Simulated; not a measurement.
**InP in Fm-3m**

Space group Fm-3m (No. 225); a = 5.4575 Å, b = 5.4575 Å, c = 5.4575 Å, α = 90.00°, β = 90.00°, γ = 90.00°

```
atom  site  symmetry       x       y       z
----  ----  --------  ------  ------  ------
In      4a      m-3m  0.0000  0.0000  0.0000
P       4b      m-3m  0.5000  0.5000  0.5000
```

Decompose the zone-centre vibrations into irreducible representations and say which are IR or Raman active.

Point group m-3m, 2 atoms in the primitive cell, 6 modes. Γ = 2T1u. Acoustic: T1u. IR active: T1u. Raman active: none. Silent: none. (Labels as in phonopy's character tables, standard setting.)

Can this crystal be polar, piezoelectric or chiral, and how many independent tensor components has it?


```
Quantity                                                                                Value
------------------------  -------------------------------------------------------------------
Point group                                                                              m-3m
Centre of inversion                                                                       yes
Chiral (Sohncke) group                                                                     no
Spontaneous polarisation                                                            forbidden
Dielectric tensor                                       1 independent; non-zero ε11, ε22, ε33
Piezoelectric tensor                                                                 all zero
Elastic tensor            3 independent; non-zero C11, C12, C13, C22, C23, C33, C44, C55, C66
```

(Cartesian frame: a along x, b in the xy plane; Voigt indices.)

Relaxed structure: PBEsol, not spin-polarised, no dispersion term. This is a model phase: the elements were set into a structure type, and it need not exist. By spglib and pymatgen, symprec 0.01 Å.
